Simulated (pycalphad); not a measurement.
All values are pycalphad results on the COST 507 light-alloy database (1999) (1 atm), not direct measurements. These are 1990s assessments: newer ones move some temperatures and phases. Kinetics are ignored, which matters at the lower temperatures.

How does the equilibrium phase assembly of Mg-0.6385Zn-1.138Cu (wt.%) change on cooling from 777 °C to 77 °C?


| T (°C) | phases above | phases below |
|---|---|---|
| 644.3 | liquid | hcp + liquid |
| 470.9 | hcp + liquid | CUMG2 + hcp + liquid |
| 464.0 | CUMG2 + hcp + liquid | CUMG2 + hcp |
| 295.2 | CUMG2 + hcp | CUMG2 + hcp + LAVES_C15 |
Changes were sought between steps of 25 K, so a narrower field can be missed.

Database names, with the compositions (at.%) that they take in these runs: CUMG2: Mg 67 Cu 33; LAVES_C15: Zn 34-36 Mg 33 Cu 30-33.
